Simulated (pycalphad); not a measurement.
Computed with pycalphad from the COST 507 light-alloy database (1999), at 1 atm. The database dates from 1999; later assessments differ in places, in temperatures and in the compounds included. The system is extrapolated from its subsystems; higher-order compounds may be missing. Amounts are mole fractions of atoms. Kinetics are ignored, which matters at the lower temperatures.

Question: Give the equilibrium state of Ti-3.14Mn-1.42Fe (at.%) at 510 K.

Answer: HCP_A3, fraction 0.930, with 0.01 Mn, <0.01 Fe at.%; LAVES_C14, fraction 0.070, with 44.9 Mn, 20.4 Fe at.%.

Question: Give the equilibrium state of Ti-3.14Mn-1.42Fe (at.%) at 1870 K.

Answer: LIQUID, fraction 0.873, with 3.4 Mn, 1.6 Fe at.%; BCC_A2, fraction 0.127, with 1.5 Mn, 0.46 Fe at.%.

Database names, with the compositions (at.%) that they take in these runs: LAVES_C14: Mn 41-45 Ti 35-39 Fe 20. BCC_A2 is bcc; HCP_A3 is hcp.
